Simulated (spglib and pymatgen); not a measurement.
**KPb: a form to analyse**

An unreduced description of a crystal follows.

```
CELL_PARAMETERS angstrom
      5.80466    -5.80466     9.50656
      5.80466     5.80466     9.50656
     -5.80466     5.80466     9.50656
ATOMIC_POSITIONS crystal
  K  0.27767 0.33098 0.00640
  K  0.77560 0.94972 0.13973
  K  0.27767 0.83098 0.50640
  K  0.02560 0.20386 0.13559
  K  0.52974 0.94972 0.38559
  K  0.77974 0.69558 0.88973
  K  0.14641 0.83098 0.13766
  K  0.90893 0.56846 0.63766
  K  0.64641 0.33098 0.13766
  K  0.02974 0.19558 0.63973
  K  0.27974 0.44972 0.63559
  K  0.77767 0.06846 0.76892
  K  0.27560 0.70386 0.88559
  K  0.77767 0.56846 0.26892
  K  0.40893 0.06846 0.63766
  K  0.52560 0.44972 0.38973
  Pb 0.52290 0.00680 0.95205
  Pb 0.65620 0.50680 0.58535
  Pb 0.39914 0.89264 0.18997
  Pb 0.32998 0.39264 0.25913
  Pb 0.46328 0.76888 0.01619
  Pb 0.82998 0.26888 0.88289
  Pb 0.02290 0.76888 0.68997
  Pb 0.53244 0.39264 0.82327
  Pb 0.09206 0.50680 0.38289
  Pb 0.89914 0.13056 0.45205
  Pb 0.59206 0.63056 0.75913
  Pb 0.03244 0.63056 0.08535
  Pb 0.96328 0.89264 0.39243
  Pb 0.22536 0.13056 0.89243
  Pb 0.15620 0.26888 0.32327
  Pb 0.72536 0.00680 0.51619
```

What is the symmetry of this crystal? Give space group, standard cell and sites.

Tetragonal, point group 4/mmm, Pearson symbol tI64; the primitive cell holds 32 atoms. Sites, in one of the equivalent choices of origin:

Space group I4₁/acd, origin choice 1 (No. 142); a = b = 11.609 Å, c = 19.013 Å, α = β = γ = 90.00°

| atom | site | symmetry | x | y | z |
|---|---|---|---|---|---|
| K | 16e | .2. | 0.2500 | 0.1313 | 0.1250 |
| K | 16f | ..2 | 0.1229 | 0.1229 | 0.7500 |
| Pb | 32g | 1 | 0.0619 | 0.3810 | 0.1916 |

Coordinates from mp-21526 of the Materials Project (computed, not measured). Worked out with spglib and pymatgen to 0.01 Å.
